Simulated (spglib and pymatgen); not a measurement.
## EuTiO3 structure problem

This cell was written in a non-standard basis with a shifted origin.

```xyz
10
Lattice="0.0000 5.4811 -7.8764 2.7405 2.7405 -3.9382 8.2217 -2.7405 -3.9382" Properties=species:S:1:pos:R:3 pbc="T T T"
Eu     2.6080     7.6710   -11.0719
Eu     5.3485     4.9305   -11.0719
O      5.3485     2.1899    -7.1337
O      1.0071     0.5891    -1.2265
O      2.6080     4.9305    -7.1337
O      6.9494     3.3296    -9.1028
O      4.2089     3.7908    -9.1028
O      9.2288     1.0503    -9.1028
Ti     8.0891     4.9305   -13.0410
Ti     2.6080     4.9305    -9.1028
```

Q: What is the symmetry of this crystal? Give space group, standard cell and sites.

A: Tetragonal, point group 4/mmm, Pearson symbol tI20; the primitive cell holds 10 atoms. Sites, in one of the equivalent choices of origin:

Space group I4/mcm (No. 140); a = 5.481 Å, b = 5.481 Å, c = 7.876 Å, α = 90.00°, β = 90.00°, γ = 90.00°

```csv
atom,site,symmetry,x,y,z
Eu,4b,-42m,0.0000,0.5000,0.2500
Ti,4c,4/m..,0.0000,0.0000,0.0000
O,4a,422,0.0000,0.0000,0.2500
O,8h,m.2m,0.2079,0.2921,0.0000
```

Coordinates from mp-1079111 of the Materials Project (computed, not measured). Worked out with spglib and pymatgen to 0.01 Å.
